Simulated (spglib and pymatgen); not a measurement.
```cif
data_Mn6O42Sb9Y9
_chemical_formula_sum 'Y9 Mn6 Sb9 O42'
_space_group_name_H-M_alt 'R-3m :H'
_space_group_IT_number 166
_space_group_name_Hall '-R 3 2"'
_cell_length_a 7.47465
_cell_length_b 7.47465
_cell_length_c 17.49610
_cell_angle_alpha 90.000
_cell_angle_beta 90.000
_cell_angle_gamma 120.000
loop_
_atom_site_label
_atom_site_type_symbol
_atom_site_symmetry_multiplicity
_atom_site_Wyckoff_symbol
_atom_site_fract_x
_atom_site_fract_y
_atom_site_fract_z
_atom_site_occupancy
Y1 Y 9 d 0.50000 0.50000 0.50000 1
Mn1 Mn 3 a 0.00000 0.00000 0.00000 1
Mn2 Mn 3 b 0.00000 0.00000 0.50000 1
Sb1 Sb 9 e 0.00000 0.50000 0.00000 1
O1 O 6 c 0.00000 0.00000 0.11914 1
O2 O 18 h 0.39624 0.19812 0.02033 1
O3 O 18 h 0.02956 0.51478 0.11178 1
```

Task: How many optical modes are there at Γ, of which symmetry, and which show in IR and Raman spectra?

Result: Point group -3m, 22 atoms in the primitive cell, 66 modes. Γ = 5A1g + 2A2g + 7Eg + 4A1u + 11A2u + 15Eu. Acoustic: A2u + Eu. IR active: 10A2u + 14Eu. Raman active: 5A1g + 7Eg. Silent: 2A2g + 4A1u. (Labels as in phonopy's character tables, standard setting.)

Coordinates from mp-1216224 of the Materials Project (computed, not measured). By spglib and pymatgen, symprec 0.01 Å.
